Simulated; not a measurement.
## YGe in Pm-3m

Space group Pm-3m (No. 221); a = b = c = 3.542 Å, α = β = γ = 90.00°

| atom | site | symmetry | x | y | z |
|---|---|---|---|---|---|
| Y | 1a | m-3m | 0.0000 | 0.0000 | 0.0000 |
| Ge | 1b | m-3m | 0.5000 | 0.5000 | 0.5000 |

In a 2×2×2 supercell of the conventional cell, repeated periodically, the Y atom at (0.0000, 0.0000, 0.0000) of the first cell is removed; no atom relaxes.

Q: Which space group has the crystal after this change?

A: Cubic, point group m-3m (order 48, from 48), Pearson symbol cP15. Geometry alone; nothing is said of energy. Sites in one of the equivalent settings:

Space group Pm-3m (No. 221); a = 7.0832 Å, b = 7.0832 Å, c = 7.0832 Å, α = 90.00°, β = 90.00°, γ = 90.00°

```csv
atom,site,symmetry,x,y,z
Y,3d,4/mm.m,0.0000,0.0000,0.5000
Y,3c,4/mm.m,0.0000,0.5000,0.5000
Y,1b,m-3m,0.5000,0.5000,0.5000
Ge,8g,.3m,0.2500,0.2500,0.2500
```

Relaxed structure: PBEsol, not spin-polarised, no dispersion term. This is a model phase: the elements were set into a structure type, and it need not exist. (spglib and pymatgen; tolerance 0.01 Å.)
